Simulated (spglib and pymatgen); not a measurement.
```yaml
crystal:
  lattice:
    - [3.68355, 0.00000, 0.00000]
    - [0.00000, 3.68355, 0.00000]
    - [0.00000, 0.00000, 9.13478]
  atoms:
    - { symbol: Yb, position: [0.00000, 0.50000, 0.85409] }
    - { symbol: Yb, position: [0.50000, 0.00000, 0.14591] }
    - { symbol: Br, position: [0.00000, 0.50000, 0.33206] }
    - { symbol: Br, position: [0.50000, 0.00000, 0.66794] }
    - { symbol: O, position: [0.50000, 0.50000, 0.00000] }
    - { symbol: O, position: [0.00000, 0.00000, 0.00000] }
```

**Question.** Compute the reciprocal basis b1, b2, b3 (a_i·b_j = 2π δ_ij).

**Answer.** rows in 1/Å:
```
1.7057  0.0000  0.0000
0.0000  1.7057  0.0000
0.0000  0.0000  0.6878
```

Zone volume 2.001 Å⁻³.

**Question.** How many irreducible k-points remain of a Γ-centred 12×12×5 mesh, with time reversal?

**Answer.** 84 of 720.

Coordinates from mp-601693 of the Materials Project (computed, not measured). (spglib and pymatgen; tolerance 0.01 Å.)
